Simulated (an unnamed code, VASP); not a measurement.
# Cross-check of HfTiTe2 between VASP and the unnamed code, part 2 of 2

One calculation is typed for both programs; each brings its own data sets. How far apart do they land? The two relaxations start from unlike cells of this crystal (the structure described is the unnamed code's start), so only their ends are compared.

VASP 6.6.1 and the unnamed code.

So far: The starting structure; the unnamed code: relaxation of cell and atoms, PBE; VASP: relaxation of cell and atoms, PBE.

The structure was built from a prototype and need not be the compound's stable phase.

### 3. VASP: relaxation of cell and atoms, PBE (continued)

Level of this step: PBE, no spin polarisation; plane waves and PAW (Hf_pv, Te, Ti_sv) (VASP).

Numbers of over 12 decimals in the logs are rounded to 6 here.

OUTCAR, selected parts (step 3):

```text
ion  position               nearest neighbor table
   1  0.000  0.000  0.500-   3 2.91   3 2.91   3 2.91   2 2.91   2 2.91   2 2.91
   2  0.667  0.333  0.761-   4 2.80   4 2.80   4 2.80   1 2.91   1 2.91   1 2.91
   3  0.333  0.667  0.239-   4 2.80   4 2.80   4 2.80   1 2.91   1 2.91   1 2.91
   4  0.000  0.000  0.000-   2 2.80   2 2.80   2 2.80   3 2.80   3 2.80   3 2.80

  LATTYP: Found a hexagonal cell.
 ALAT       =     3.6854405787
 C/A-ratio  =     2.0654638773

 Subroutine GETGRP returns: Found 12 space group operations
 (whereof 12 operations were pure point group operations)

The static configuration has the point symmetry D_3d.

 Found     28 irreducible k-points:

   k-points           NKPTS =     28   k-points in BZ     NKDIM =     28   number of bands    NBANDS=     23

   dimension x,y,z NGX =    28 NGY =   28 NGZ =   56
   dimension x,y,z NGXF=    56 NGYF=   56 NGZF=  112

   ENCUT  =  500.0 eV  36.75 Ry    6.06 a.u.   6.72  6.72 13.88*2*pi/ulx,y,z

   NELECT =      34.0000    total number of electrons

 k-points in reciprocal lattice and weights: Automatic mesh
   0.00000000  0.00000000  0.00000000       0.005
   0.14285714  0.00000000  0.00000000       0.031
   0.28571429  0.00000000  0.00000000       0.031
   0.42857143  0.00000000  0.00000000       0.031
   0.14285714  0.14285714  0.00000000       0.031
   0.28571429  0.14285714  0.00000000       0.061
   0.42857143  0.14285714  0.00000000       0.031
   0.28571429  0.28571429  0.00000000       0.031
   0.00000000  0.00000000  0.25000000       0.010
[...]
0.42857143  0.14285714  0.50000000       0.031
   0.28571429  0.28571429  0.50000000       0.031

 average (electrostatic) potential at core
       1 -34.4537       2 -86.4512       3 -86.4512       4 -72.6529

 E-fermi :   8.8117

 k-point     1 :       0.0000    0.0000    0.0000
  band No.  band energies     occupation
    ...
     14       6.6991      2.00000
     15       8.5817      1.98012
     16       8.5817      1.98012
     17       8.7477      1.56514
     18       8.7477      1.56513
     19       8.9166      0.21873
     20       8.9166      0.21872
     21       9.8972      0.00000
     22      10.1002      0.00000
     23      10.1002      0.00000

 k-point     2 :       0.1429    0.0000    0.0000
  band No.  band energies     occupation
    ...
     13       6.1644      2.00000
     14       6.3691      2.00000
     15       7.0935      2.00000
     16       7.6062      2.00000
     17       8.7920      1.19516
     18       8.9924      0.05255
     19       9.2638      0.00024
     20       9.5782      0.00000
     21       9.9949      0.00000
     22      10.2789      0.00000
    ...

 k-point     3 :       0.2857    0.0000    0.0000
  band No.  band energies     occupation
    ...
     13       4.9991      2.00000
     14       5.8711      2.00000
     15       6.9530      2.00000
     16       7.2486      2.00000
     17       8.3784      1.99966
     18       9.4027      0.00001
     19       9.5154      0.00000
     20       9.7211      0.00000
     21      10.2409      0.00000
     22      10.6949      0.00000
    ...

  Total       -0.0057530     -0.0057530      0.0118198      0.0000000     -0.0000000     -0.0000000
  in kB       -0.1029106     -0.1029106      0.2114346      0.0000000     -0.0000000     -0.0000000
  external PRESSURE =       0.0018711 kB  Pullay stress =       0.0000000 kB

  energy-cutoff  :      500.00
  volume of cell :       89.57
      direct lattice vectors                 reciprocal lattice vectors
     3.685677847  0.000000038 -0.000000000     0.271320510  0.156646986  0.000000000
    -1.842839359  3.191891060  0.000000000    -0.000000003  0.313293899 -0.000000000
    -0.000000000  0.000000000  7.613415674     0.000000000 -0.000000000  0.131347091

 POSITION                                       TOTAL-FORCE (eV/Angst)
 -----------------------------------------------------------------------------------
     -0.00000      0.00000      3.80671        -0.000000     -0.000000      0.000000
      1.84284      1.06396      5.79218        -0.000000      0.000000      0.002126
      0.00000      2.12793      1.82124         0.000000     -0.000000     -0.002126
      0.00000      0.00000      0.00000        -0.000000     -0.000000      0.000000
 -----------------------------------------------------------------------------------
    total drift:                               -0.000219     -0.000000     -0.000188

  FREE ENERGIE OF THE ION-ELECTRON SYSTEM (eV)
  ---------------------------------------------------
  free  energy   TOTEN  =       -26.4321490937 eV

  energy  without entropy=      -26.4155995665  energy(sigma->0) =      -26.42387433

 reached required accuracy - stopping structural energy minimisation

 total charge
# of ion       s       p       d       tot
------------------------------------------
    1        0.258   6.315   1.639   8.212
    2        1.335   2.087   0.086   3.507
    3        1.335   2.087   0.086   3.507
    4        2.132   6.079   2.007  10.218
--------------------------------------------------
tot          5.060  16.567   3.817  25.445

[... 3 further parts left out ...]
```

CONTCAR:

```
HfTiTe2
   1.00000000000000
     3.6856778473595377    0.0000000383725509   -0.0000000000000000
    -1.8428393594837349    3.1918910597840178    0.0000000000000000
    -0.0000000000000000    0.0000000000000000    7.6134156735383103
  Hf              Te              Ti
     1     2     1
Direct
     0.0000000000000000    0.0000000000000000    0.5000000000000000
     0.6666668363000028    0.3333333332999970    0.7607856105206668
     0.3333334181999987    0.6666666667000030    0.2392145422793316
     0.0000000000000000    0.0000000000000000    0.0000000000000000
```

This run has no spin polarisation, so a moment on Ti, if there is one, isn't seen.

### 4. Comparison

Known differences besides the potentials themselves: the data sets hold 70 valence electrons in the unnamed code (on its default PAW (the set named soft_2) files) and 34 in VASP; the cutoff is 420 eV in the unnamed code and 500 eV in VASP; the unnamed code adds a Pulay correction to the stress that steers its cell, VASP none. Total energies have different zeros and are not compared.

Compared:

| quantity | unnamed code | VASP | difference |
| --- | --- | --- | --- |
| volume (Å³) | 89.70 | 89.57 | +0.15 % |
| edge a after relaxation, in the typed setting (Å) | 3.687 | 3.686 | +0.02 % |
| edge c after relaxation, in the typed setting (Å) | 7.621 | 7.613 | +0.10 % |

### 5. Summary of results

```
difference in volume (relaxation of cell and atoms, PBE) : 0.15 %
```

In words: The difference in volume is 0.15 % (relaxation of cell and atoms, PBE), within the 1.2 % picked in this series as the mark of a large difference, as far as the stopping tolerances let one tell. The data sets hold unlike numbers of valence electrons (70 in the unnamed code and 34 in VASP), so part of the differences may come from the potentials. How closely two codes agree says nothing of how well the functional describes the real material.

[Lines on the potential files, build, host, timing and source positions are cut from VASP's logs without a mark.]

[Logs are printed without paths, hosts, clocks, repeated set-up lines and the standing remarks that a program may print on its own settings, such as how far it seeks lower states.]

[Hosts, paths, dates, database ids (printed as entryN), source tags and the programs' standing remarks are cut or masked in the printed files.]

[VASP runs that did not converge can be left out without a line of their own.]
